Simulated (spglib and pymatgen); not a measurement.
Simulated powder pattern, Fe Kα, λ = 1.93735 Å (kinematic, ideal powder, no thermal factors, no anomalous dispersion; the 14 strongest lines at most, above 1 %, up to 2θ = 90°):

| 2θ (°) | I/Imax (%) |
|---|---|
| 21.00 | 6.5 |
| 28.35 | 15 |
| 35.55 | 100 |
| 40.35 | 27 |
| 42.75 | 49 |
| 50.05 | 3.5 |
| 50.20 | 3.2 |
| 58.65 | 32 |
| 65.35 | 22 |
| 70.50 | 15 |
| 73.60 | 29 |
| 75.25 | 9.9 |
| 79.68 | 9.4 |
| 87.23 | 2.5 |

### Question
To which candidate does the pattern belong?
A) YAgS2, R3m, hexagonal axes (No. 160), a = b = 3.9689 Å, c = 20.8184 Å, α = β = 90.00°, γ = 120.00°
B) Ag3AuS2, R-3m, hexagonal axes (No. 166), a = b = 7.9111 Å, c = 8.4257 Å, α = β = 90.00°, γ = 120.00°
C) HoAgS2, P2₁ (No. 4), a = 7.5960 Å, b = 7.5983 Å, c = 12.3808 Å, α = γ = 90.00°, β = 90.02°
D) ErAgS2, P2₁ (No. 4), a = 7.6608 Å, b = 7.6619 Å, c = 12.2002 Å, α = γ = 90.00°, β = 90.09°

### Answer
B, Ag3AuS2, R-3m, hexagonal axes (No. 166), a = b = 7.9111 Å, c = 8.4257 Å, α = β = 90.00°, γ = 120.00°

Other candidates: HoAgS2, DFT-relaxed, Materials Project mp-1199297; YAgS2, DFT-relaxed, Materials Project mp-1096795; ErAgS2, DFT-relaxed, Materials Project mp-1197880.

The structure is the DFT-relaxed one (GGA, GGA+U or r2SCAN) of Materials Project entry mp-34460. (spglib and pymatgen; tolerance 0.01 Å.)
